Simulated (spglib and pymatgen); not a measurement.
**Sc5Pb3 structure problem**

A powder of Sc5Pb3 is hexagonal.

Simulated powder pattern, Cu Kα, λ = 1.54184 Å (kinematic, ideal powder, no thermal factors, no anomalous dispersion; the 18 strongest lines at most, above 1 %, up to 2θ = 90°):

| 2θ (°) | I/Imax (%) |
|---|---|
| 11.99 | 22 |
| 20.85 | 28 |
| 24.12 | 17 |
| 25.37 | 100 |
| 28.83 | 39 |
| 35.29 | 78 |
| 35.85 | 49 |
| 36.53 | 35 |
| 37.93 | 23 |
| 45.00 | 19 |
| 46.74 | 43 |
| 47.19 | 14 |
| 49.04 | 18 |
| 55.37 | 21 |
| 62.53 | 15 |
| 64.07 | 17 |
| 69.03 | 17 |
| 70.71 | 23 |

Task: Index the lines and give the lattice centring and cell parameters.

Result: Centring P, a = 8.5216 Å, b = 8.5216 Å, c = 6.1926 Å, α = 90.00°, β = 90.00°, γ = 120.00°. Lines: 11.99° (1 0 -1 0), 20.85° (1 1 -2 0), 24.12° (2 0 -2 0), 25.37° (1 1 -2 1), 28.83° (0002), 35.29° (2 1 -3 1), 35.85° (1 1 -2 2), 36.53° (3 0 -3 0), 37.93° (2 0 -2 2), 45.00° (2 2 -4 1), 46.74° (3 1 -4 1), 47.19° (3 0 -3 2), 49.04° (1 1 -2 3), 55.37° (2 1 -3 3), 62.53° (3 2 -5 2), 64.07° (3 1 -4 3), 69.03° (4 2 -6 1), 70.71° (5 0 -5 2). The structure behind the pattern has space group P6₃/mcm (No. 193); the lines alone need not fix it.

Coordinates from mp-510209 of the Materials Project (computed, not measured). Analysis: spglib and pymatgen, 0.01 Å.
